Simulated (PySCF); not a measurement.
Gas-phase reaction: SeF6 + 2 H = H2Se + 3 F2

Method: PySCF energies (xtb for GFN2) plus ideal-gas RRHO corrections (1 bar). † marks an energy on the PBE0/def2-TZVP geometry and frequencies; other levels use their own. MP2 and CCSD(T) freeze the core. 6-31G* has spherical d functions here. Open shells (unrestricted): H (multiplicity 2); the rest are closed-shell singlets. GFN2 has no spin-polarisation term. Se: all electrons, no relativistic terms. MP2 isn't extrapolated to the basis-set limit. CCSD(T) isn't extrapolated to the basis-set limit.

```json
[
 {"level": "BLYP/def2-TZVP†", "ΔH°(298 K), kJ": "622"},
 {"level": "CCSD(T)/def2-SVP†", "ΔH°(298 K), kJ": "624"},
 {"level": "GFN2-xTB", "ΔH°(298 K), kJ": "489"},
 {"level": "HF/6-31G*", "ΔH°(298 K), kJ": "(withheld)"},
 {"level": "HF/def2-TZVP†", "ΔH°(298 K), kJ": "877"},
 {"level": "MP2/def2-SVP†", "ΔH°(298 K), kJ": "752"},
 {"level": "MP2/def2-TZVPP†", "ΔH°(298 K), kJ": "856"},
 {"level": "PBE/def2-TZVP†", "ΔH°(298 K), kJ": "(withheld)"},
 {"level": "PBE0/def2-QZVP†", "ΔH°(298 K), kJ": "(withheld)"},
 {"level": "PBE0/def2-TZVP", "ΔH°(298 K), kJ": "762"},
 {"level": "r2SCAN/def2-TZVP†", "ΔH°(298 K), kJ": "(withheld)"}
]
```

**Question.** Fill in the missing entries.

**Answer.** 
- HF/6-31G*, ΔH°(298 K), kJ: 757
- PBE/def2-TZVP†, ΔH°(298 K), kJ: 707
- PBE0/def2-QZVP†, ΔH°(298 K), kJ: 777
- r2SCAN/def2-TZVP†, ΔH°(298 K), kJ: 792
